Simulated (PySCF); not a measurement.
Gas-phase reaction: InCl + 3 H ⇌ InH3 + Cl

Energies from PySCF (xtb for GFN2), thermal terms from the rigid-rotor harmonic-oscillator model, ideal gas at 1 bar. † marks an energy on the PBE0/def2-TZVP geometry and frequencies; other levels use their own. MP2 and CCSD(T) freeze the core. Open shells (unrestricted): H (multiplicity 2), Cl (multiplicity 2); the rest are closed-shell singlets. GFN2 has no spin-polarisation term. Spin-orbit splitting is ignored; it lowers the true energy and changes the entropy of Cl. B3LYP is the form with VWN-RPA correlation. In: scalar-relativistic def2 core potential, no spin-orbit coupling. InH3: computed as isolated molecules; such fragments, hydroxides, amides, oligomers or adducts are transient or little studied in the gas. MP2 isn't extrapolated to the basis-set limit. CCSD(T) isn't extrapolated to the basis-set limit.

| level | ΔH°(298 K), kJ |
|---|---|
| B3LYP/def2-TZVP† | ? |
| CCSD(T)/def2-SVP† | -260 |
| CCSD(T)/def2-TZVPP† | -266 |
| GFN2-xTB | -302 |
| HF/def2-TZVP† | ? |
| M06-2X/def2-TZVP† | -228 |
| MP2/def2-SVP† | -220 |
| MP2/def2-TZVPP† | ? |
| PBE0/def2-SVP† | -228 |
| PBE0/def2-TZVP | -232 |
| ωB97X-V/def2-TZVP† | ? |

Some entries are withheld; supply them.


- B3LYP/def2-TZVP†, ΔH°(298 K), kJ: -252
- HF/def2-TZVP†, ΔH°(298 K), kJ: -177
- MP2/def2-TZVPP†, ΔH°(298 K), kJ: -201
- ωB97X-V/def2-TZVP†, ΔH°(298 K), kJ: -266
